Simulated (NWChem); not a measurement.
# C2H5FSi; SMILES FC([SiH3])=C

Program: NWChem. Each level has its own optimisation; frequencies are unscaled.

| level | r C–C (Å) | r C–F (Å) | r C–Si (Å) | r H–Si (Å) | highest harmonic frequency (cm⁻¹) | lowest (cm⁻¹) | zero-point energy (kcal/mol) | dipole (D) |
|---|---|---|---|---|---|---|---|---|
| BLYP/def2-SVP | 1.346 | 1.374 | 1.902 | 1.499 | 3175 | 137 | 35.9 | 1.16 |
| Hartree-Fock/3-21G | 1.309 | 1.385 | 1.907 | 1.483 | 3433 | 148 | 39.8 | 1.93 |
| PBE-D3(BJ)/def2-SVP | 1.344 | 1.361 | 1.895 | 1.502 | 3201 | 134 | 36.0 | 1.10 |
